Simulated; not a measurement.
Consider the optical edge of HgC2S2N2 (C2/m).

Symmetry: C2/m, No. 12, monoclinic system. Conventional cell: a = 10.878 Å, b = 4.042 Å, c = 6.435 Å, α = 90.00°, β = 95.28°, γ = 90.00°. Nearest to Hg lie 2 S at 2.43 Å. Nearest to C lie 1 N at 1.18 Å and 1 S at 1.66 Å. Nearest to S lie 1 C at 1.66 Å and 1 Hg at 2.43 Å. N has 1 C at 1.18 Å nearest. Farther neighbours and most contacts between anions are not listed.

```xyz
7
Lattice="5.4390 -2.0210 0.0000 5.4390 2.0210 0.0000 -0.5922 0.0000 6.4077" Properties=species:S:1:pos:R:3 pbc="T T T"
Hg    0.0000    0.0000    0.0000
C     2.7629    0.0000    1.4311
C     7.5229    0.0000    4.9766
S     1.2430    0.0000    2.0888
S     9.0429    0.0000    4.3189
N     3.8601    0.0000    1.0055
N     6.4257    0.0000    5.4022
```

Geometry: measured cell, ions relaxed with PBE. The runs that relaxed it are not among those shown. Spin-orbit coupling is left out unless a run names it.

A Bethe-Salpeter run (PBE orbitals; 6×6×4 mesh, bands v10 to c6, scissors 1.827 eV, screening to 150 eV, broadening 0.15 eV) has a direct gap of 4.17 eV among its transition levels and RPA ε∞ of 2.60, 3.23 and 5.15.

Q: Predict the lowest singlet and triplet excitons.

The lowest singlet lies at 3.270 eV, 0.896 eV below the direct gap of 4.166 eV; it is dark (under 2 % of the strongest listed), and the first strong state is at 3.532 eV. The lowest triplet lies 212 meV below the lowest singlet, which need not be its partner. Averaged over the axes and within the window, the tallest peak of ε₂ lies at 5.9 eV without the electron-hole interaction and at 4.7 eV with it (not always the same feature), and its height goes from 8.7 to 8.3; the share of the area under ε₂ that lies below the direct gap goes from 1 % (broadening alone) to 4 %. One cell of this mesh carries a screened Coulomb term of about 0.44 eV (Madelung constant of a cube times e² over ε∞ and the supercell's size, a rough estimate for this lattice), and the binding is 2.0 times that, so the term does not set it; only a second mesh can show it settled.

Limits: static screening, a rigid shift from a G0W0 run not at the basis limit; d shell near the gap, gap tends to lie low; no spin-orbit coupling.

The run (G0W0 and BSE, PBE, HgC2S2N2, 7 atoms, k-mesh 6×6×4, cutoff 420 eV, 228 empty bands, screening cutoff 150 eV, plasmon pole) took 2.6 min on 1 × NVIDIA H100 80GB HBM3 (shared by up to 6 runs) with 3 threads of AMD EPYC 7R13 (Zen 3), shared host.

[Paths, hosts, dates, memory and timing lines, banners, echoed tables and standing remarks are left out of the program output.]

[Logs are printed without paths, hosts, clocks, repeated set-up lines and the standing remarks that a program may print on its own settings, such as how far it seeks lower states.]

[Runs of the session that timed out or met a known fault of the program may be left out.]

[Cells called generated may have been cut or substituted from an entry of the Crystallography Open Database or the Materials Project.]

[Hosts, paths, dates, database ids (printed as entryN), source tags and the programs' standing remarks are cut or masked in the printed files.]
